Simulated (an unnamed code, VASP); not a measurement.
**KF (Carobbiite): VASP beside the unnamed code**

One calculation is typed for both programs; each brings its own data sets and cutoff. How far apart do they land?

Method: plane waves, with VASP 6.6.1 beside it; elastic constants at LDA, in the unnamed code.

## Step 1: Starting point

The structure is cubic, space group Fm-3m (No. 225). The conventional cell has a = 5.172 Å, b = 5.172 Å, c = 5.172 Å, α = 90.00°, β = 90.00°, γ = 90.00°. K has 6 F at 2.59 Å nearest. F has 6 K at 2.59 Å nearest. Farther neighbours and most contacts between anions are not listed.

## Step 2: VASP: elastic constants, LDA

Elastic constants are differences of stresses under small strains, so they test the stress and the mesh.

Lines of VASP's logs that name or quote its potential files are left out.

INCAR reads:

```
SYSTEM = KF
PREC = Accurate
ENCUT = 800
EDIFF = 1E-08
NELM = 100
ISMEAR = 0
SIGMA = 0.03
LREAL = .FALSE.
ALGO = Normal
GGA = CA
NBANDS = 14
LORBIT = 11
LWAVE = .FALSE.
LCHARG = .FALSE.
KPAR = 4
IBRION = 6
NFREE = 2
POTIM = 0.015
ISIF = 3
NSW = 1
```

POSCAR reads:

```
KF
1.0
    0.0000000000      2.5860204345      2.5860204345
    2.5860204345      0.0000000000      2.5860204345
    2.5860204345      2.5860204345      0.0000000000
K F
1 1
Direct
    0.0000000000      0.0000000000      0.0000000000
    0.5000000000      0.5000000000      0.5000000000
```

KPOINTS reads:

```
Automatic mesh
0
Gamma
8 8 8
0 0 0
```

Potentials, in the order of the species: K_sv and F (LDA family, release 64).

The run is started by

```console
mpirun -np 4 vasp_std
```

Numbers of over 12 decimals in the logs are rounded to 6 here.

What it wrote:

```text
[banner, memory and clock lines left out]
running    4 mpi-ranks, on    1 nodes
 distrk:  each k-point on    1 cores,    4 groups
 distr:  one band on    1 cores,    1 groups

 POSCAR found type information on POSCAR K F
 POSCAR found :  2 types and       2 ions
 LDA part: xc-table for (Slater(with rela. corr.)+CA(PZ))
 , standard interpolation
 POSCAR, INCAR and KPOINTS ok, starting setup
 FFT: planning ... GRIDC
 FFT: planning ... GRID_SOFT
 FFT: planning ... GRID
 WAVECAR not read
 entering main loop
       N       E                     dE             d eps       ncg     rms          rms(c)
DAV:   1     0.154485789495E+03    0.15449E+03   -0.10445E+04   812   0.156E+03
DAV:   2    -0.258000826748E+01   -0.15707E+03   -0.13383E+03   972   0.346E+02
DAV:   3    -0.100463923744E+02   -0.74664E+01   -0.74005E+01  1066   0.733E+01
DAV:   4    -0.102551644977E+02   -0.20877E+00   -0.20863E+00  1090   0.113E+01
DAV:   5    -0.102570583730E+02   -0.18939E-02   -0.18935E-02  1054   0.122E+00    0.630E+00
DAV:   6    -0.915107807643E+01    0.11060E+01   -0.32520E+00   880   0.167E+01    0.469E+00
DAV:   7    -0.910322812578E+01    0.47850E-01   -0.90301E-02   956   0.250E+00    0.281E+00
DAV:   8    -0.907725767185E+01    0.25970E-01   -0.47742E-02   962   0.228E+00    0.215E-01
DAV:   9    -0.907730617107E+01   -0.48499E-04   -0.40492E-03  1016   0.537E-01    0.109E-01
DAV:  10    -0.907739716742E+01   -0.90996E-04   -0.45514E-04  1004   0.229E-01    0.490E-02
DAV:  11    -0.907738727943E+01    0.98880E-05   -0.49553E-05  1094   0.839E-02    0.129E-02
DAV:  12    -0.907739003614E+01   -0.27567E-05   -0.26633E-06   952   0.161E-02    0.172E-03
DAV:  13    -0.907739016034E+01   -0.12421E-06   -0.33646E-07  1054   0.547E-03    0.231E-03
DAV:  14    -0.907739012849E+01    0.31858E-07   -0.14388E-07   944   0.373E-03    0.179E-04
DAV:  15    -0.907739012851E+01   -0.23192E-10   -0.34462E-09   532   0.544E-04
   1 F= -.90773901E+01 E0= -.90773901E+01  d E =-.719629E-24
[... from here on, the cycles between the ionic steps are left out ...]
   2 F= -.90752908E+01 E0= -.90752908E+01  d E =-.171995E-15
   3 F= -.90746492E+01 E0= -.90746492E+01  d E =-.667771E-19
   9 F= -.90770552E+01 E0= -.90770552E+01  d E =-.264063E-32
  10 F= -.90770551E+01 E0= -.90770551E+01  d E =-.264342E-32
  11 F= -.90770552E+01 E0= -.90770552E+01  d E =-.264215E-32
  12 F= -.90770551E+01 E0= -.90770551E+01  d E =-.264175E-32
  13 F= -.90770552E+01 E0= -.90770552E+01  d E =-.264086E-32
  14 F= -.90771497E+01 E0= -.90771497E+01  d E =-.662484E-24
  15 F= -.90771497E+01 E0= -.90771497E+01  d E =-.662272E-24
  16 F= -.90771463E+01 E0= -.90771463E+01  d E =-.662444E-24
 Finite differences progress:
  Degree of freedom:   8/  8
  Displacement:        1/  2
  Total:              15/ 16
 bond charge predicted
       N       E                     dE             d eps       ncg     rms          rms(c)
DAV:   1    -0.907204735303E+01    0.50989E-02   -0.52220E+00  1652   0.163E+01    0.176E-01
DAV:   2    -0.907751541485E+01   -0.54681E-02   -0.59853E-02  1952   0.175E+00    0.952E-02
DAV:   3    -0.907727167861E+01    0.24374E-03   -0.63883E-04  2302   0.193E-01    0.524E-02
DAV:   4    -0.907714123855E+01    0.13044E-03   -0.29278E-04  1904   0.171E-01    0.111E-02
DAV:   5    -0.907714702974E+01   -0.57912E-05   -0.55889E-05  1802   0.505E-02    0.978E-03
DAV:   6    -0.907714646169E+01    0.56806E-06   -0.24835E-06  1976   0.191E-02    0.421E-03
DAV:   7    -0.907714627199E+01    0.18970E-06   -0.12264E-06  1808   0.961E-03    0.938E-04
DAV:   8    -0.907714626739E+01    0.45911E-08   -0.30238E-08  1912   0.195E-03
  17 F= -.90771463E+01 E0= -.90771463E+01  d E =-.655793E-24
 Finite differences progress:
  Degree of freedom:   8/  8
  Displacement:        2/  2
  Total:              16/ 16
```

Hardware: 4 MPI ranks of Intel Xeon Platinum 8488C (Sapphire Rapids), shared host.

Parts of OUTCAR (step 2):

```text
ion  position               nearest neighbor table
   1  0.000  0.000  0.000-   2 2.59   2 2.59   2 2.59   2 2.59   2 2.59   2 2.59
   2  0.500  0.500  0.500-   1 2.59   1 2.59   1 2.59   1 2.59   1 2.59   1 2.59

  LATTYP: Found a face centered cubic cell.
 ALAT       =     5.1720408690

 Subroutine GETGRP returns: Found 48 space group operations
 (whereof 48 operations were pure point group operations)

The static configuration has the point symmetry O_h .

 Found     29 irreducible k-points:

   k-points           NKPTS =     29   k-points in BZ     NKDIM =     29   number of bands    NBANDS=     14

   dimension x,y,z NGX =    36 NGY =   36 NGZ =   36
   dimension x,y,z NGXF=    72 NGYF=   72 NGZF=   72

   ENCUT  =  800.0 eV  58.80 Ry    7.67 a.u.   8.43  8.43  8.43*2*pi/ulx,y,z

   NELECT =      16.0000    total number of electrons

 k-points in reciprocal lattice and weights: Automatic mesh
   0.00000000  0.00000000  0.00000000       0.002
   0.12500000  0.00000000  0.00000000       0.016
   0.25000000  0.00000000  0.00000000       0.016
   0.37500000  0.00000000  0.00000000       0.016
   0.50000000  0.00000000  0.00000000       0.008
   0.12500000  0.12500000  0.00000000       0.012
   0.25000000  0.12500000  0.00000000       0.047
   0.37500000  0.12500000  0.00000000       0.047
   0.50000000  0.12500000  0.00000000       0.047
[...]
-0.37500000  0.50000000  0.12500000       0.023
  -0.25000000  0.50000000  0.25000000       0.012

 average (electrostatic) potential at core
       1 -35.0771       2 -77.7086

 E-fermi :  -2.7449

 k-point     1 :       0.0000    0.0000    0.0000
  band No.  band energies     occupation
    ...
      4     -11.7174      2.00000
      5     -11.7174      2.00000
      6      -2.9495      2.00000
      7      -2.9495      2.00000
      8      -2.9493      2.00000
      9       3.3722      0.00000
     10       7.8206      0.00000
     11       7.8210      0.00000
     12       7.8210      0.00000
     13       9.6970      0.00000
    ...

 k-point     2 :       0.1250    0.0000    0.0000
  band No.  band energies     occupation
    ...
      4     -11.7240      2.00000
      5     -11.7240      2.00000
      6      -3.1232      2.00000
      7      -3.0199      2.00000
      8      -3.0197      2.00000
      9       3.8527      0.00000
     10       7.5329      0.00000
     11       8.0608      0.00000
     12       8.0610      0.00000
     13       9.8774      0.00000
    ...

 k-point     3 :       0.2500    0.0000    0.0000
  band No.  band energies     occupation
    ...
      4     -11.7396      2.00000
      5     -11.7396      2.00000
      6      -3.4864      2.00000
      7      -3.1853      2.00000
      8      -3.1851      2.00000
      9       5.0118      0.00000
     10       7.1819      0.00000
     11       8.6659      0.00000
     12       8.6660      0.00000
     13      10.4173      0.00000
    ...

  Total        0.0142298      0.0102556      0.0102556     -0.0000000      0.0000000      0.0000000
  in kB        0.6591481      0.4750584      0.4750584     -0.0000000      0.0000000      0.0000000
  external PRESSURE =       0.5364216 kB  Pullay stress =       0.0000000 kB

  energy-cutoff  :      800.00
  volume of cell :       34.59
      direct lattice vectors                 reciprocal lattice vectors
     0.000000000  2.586020434  2.586020434    -0.193347273  0.193347273  0.193347273
     2.586020434  0.000000000  2.586020434     0.193347273 -0.193347273  0.193347273
     2.586020434  2.586020434  0.000000000     0.193347273  0.193347273 -0.193347273

 POSITION                                       TOTAL-FORCE (eV/Angst)
 -----------------------------------------------------------------------------------
      0.00000      0.00000      0.00000        -0.032342      0.000000      0.000000
      2.57102      2.58602      2.58602         0.032342      0.000000      0.000000
 -----------------------------------------------------------------------------------
    total drift:                                0.000409     -0.000000     -0.000000

  FREE ENERGIE OF THE ION-ELECTRON SYSTEM (eV)
  ---------------------------------------------------
  free  energy   TOTEN  =        -9.0771462674 eV

  energy  without entropy=       -9.0771462674  energy(sigma->0) =       -9.07714627

  SYMMETRIZED ELASTIC MODULI (kBar)
 Direction    XX          YY          ZZ          XY          YZ          ZX
 --------------------------------------------------------------------------------
 XX         997.5816    178.0693    178.0693     -0.0000      0.0000     -0.0000
 YY         178.0693    997.5816    178.0693      0.0000      0.0000     -0.0000
 ZZ         178.0693    178.0693    997.5816     -0.0000      0.0000     -0.0000
 XY          -0.0000      0.0000     -0.0000    139.6758      0.0000      0.0000
 YZ           0.0000      0.0000      0.0000      0.0000    139.6758      0.0000
 ZX          -0.0000     -0.0000     -0.0000      0.0000      0.0000    139.6758
 --------------------------------------------------------------------------------

 Eigenvectors and eigenvalues of the dynamical matrix
 ----------------------------------------------------

   1 f  =    6.410029 THz    40.275403 2PiTHz  213.815566 cm-1    26.509740 meV
             X         Y         Z           dx          dy          dz
      0.000000  0.000000  0.000000    -0.570282    0.000000    0.000000
      2.586020  2.586020  2.586020     0.821449    0.000000    0.000000

   2 f  =    6.410029 THz    40.275403 2PiTHz  213.815566 cm-1    26.509740 meV
             X         Y         Z           dx          dy          dz
      0.000000  0.000000  0.000000     0.000000    0.570282    0.000000
      2.586020  2.586020  2.586020     0.000000   -0.821449    0.000000

   3 f  =    6.410029 THz    40.275403 2PiTHz  213.815566 cm-1    26.509740 meV
             X         Y         Z           dx          dy          dz
      0.000000  0.000000  0.000000     0.000000    0.000000   -0.570282
      2.586020  2.586020  2.586020     0.000000    0.000000    0.821449

   4 f/i=    0.012231 THz     0.076850 2PiTHz    0.407986 cm-1     0.050584 meV
             X         Y         Z           dx          dy          dz
      0.000000  0.000000  0.000000     0.000000   -0.821449    0.000000
      2.586020  2.586020  2.586020     0.000000   -0.570282    0.000000

   5 f/i=    0.012231 THz     0.076850 2PiTHz    0.407986 cm-1     0.050584 meV
             X         Y         Z           dx          dy          dz
      0.000000  0.000000  0.000000     0.000000    0.000000    0.821449
      2.586020  2.586020  2.586020     0.000000    0.000000    0.570282

   6 f/i=    0.012231 THz     0.076850 2PiTHz    0.407986 cm-1     0.050584 meV
             X         Y         Z           dx          dy          dz
      0.000000  0.000000  0.000000    -0.821449    0.000000    0.000000
      2.586020  2.586020  2.586020    -0.570282    0.000000    0.000000

 ELASTIC MODULI CONTR FROM IONIC RELAXATION (kBar)
 Direction    XX          YY          ZZ          XY          YZ          ZX
 --------------------------------------------------------------------------------
 XX           0.0000      0.0000      0.0000      0.0000      0.0000      0.0000
 YY           0.0000      0.0000      0.0000      0.0000      0.0000      0.0000
 ZZ           0.0000      0.0000      0.0000      0.0000      0.0000      0.0000
 XY           0.0000      0.0000      0.0000      0.0000      0.0000      0.0000
 YZ           0.0000      0.0000      0.0000      0.0000      0.0000      0.0000
 ZX           0.0000      0.0000      0.0000      0.0000      0.0000      0.0000
 --------------------------------------------------------------------------------

 TOTAL ELASTIC MODULI (kBar)
 Direction    XX          YY          ZZ          XY          YZ          ZX
 --------------------------------------------------------------------------------
 XX         997.5816    178.0693    178.0693     -0.0000      0.0000     -0.0000
 YY         178.0693    997.5816    178.0693      0.0000      0.0000     -0.0000
 ZZ         178.0693    178.0693    997.5816     -0.0000      0.0000     -0.0000
 XY          -0.0000      0.0000     -0.0000    139.6758      0.0000      0.0000
 YZ           0.0000      0.0000      0.0000      0.0000    139.6758      0.0000
 ZX          -0.0000     -0.0000     -0.0000      0.0000      0.0000    139.6758
 --------------------------------------------------------------------------------

 total charge
# of ion       s       p       d       tot
------------------------------------------
    1        1.959   5.580   0.043   7.582
    2        1.718   4.344   0.000   6.062
--------------------------------------------------
tot          3.678   9.923   0.043  13.644

[... 3 further parts left out ...]
```

[end of part 1 of 2]

[Lines on the potential files, build, host, timing and source positions are cut from VASP's logs without a mark.]

[Logs are printed without paths, hosts, clocks, repeated set-up lines and the standing remarks that a program may print on its own settings, such as how far it seeks lower states.]

[Hosts, paths, dates, database ids (printed as entryN), source tags and the programs' standing remarks are cut or masked in the printed files.]
